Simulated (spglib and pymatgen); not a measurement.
# Cs2RbAsF6 structure problem

```cif
data_As4Cs8F24Rb4
_chemical_formula_sum 'Cs8 Rb4 As4 F24'
_space_group_name_H-M_alt 'Fm-3m'
_space_group_IT_number 225
_space_group_name_Hall '-F 4 2 3'
_cell_length_a 9.58995
_cell_length_b 9.58995
_cell_length_c 9.58995
_cell_angle_alpha 90.000
_cell_angle_beta 90.000
_cell_angle_gamma 90.000
loop_
_atom_site_label
_atom_site_type_symbol
_atom_site_symmetry_multiplicity
_atom_site_Wyckoff_symbol
_atom_site_fract_x
_atom_site_fract_y
_atom_site_fract_z
_atom_site_occupancy
Cs1 Cs 8 c 0.25000 0.25000 0.25000 1
Rb1 Rb 4 b 0.50000 0.50000 0.50000 1
As1 As 4 a 0.00000 0.00000 0.00000 1
F1 F 24 e 0.00000 0.00000 0.21707 1
```

### Question
Which lines does a powder of this crystal give with Cu Kα radiation (λ = 1.54184 Å)?

### Answer
Simulated powder pattern, Cu Kα, λ = 1.54184 Å (kinematic, ideal powder, no thermal factors, no anomalous dispersion; the 30 strongest lines at most, above 1 %, up to 2θ = 90°):

```
2θ (°)  d (Å)  I/Imax (%)          hkl
------  -----  ----------  -----------
18.50   4.795         1.8        (200)
26.28   3.391         100        (220)
32.34   2.768          11        (222)
37.51   2.397          36        (400)
42.14   2.144         1.6        (420)
46.38   1.958          40        (422)
54.10   1.695          22        (440)
61.12   1.516          21        (620)
64.45   1.446         2.8        (622)
67.69   1.384         7.0        (444)
73.97   1.282          23        (642)
80.05   1.199         3.2        (800)
86.02   1.130          11  (822)+(660)
```

Structure: Materials Project mp-1111968, relaxed with DFT. By spglib and pymatgen, symprec 0.01 Å.
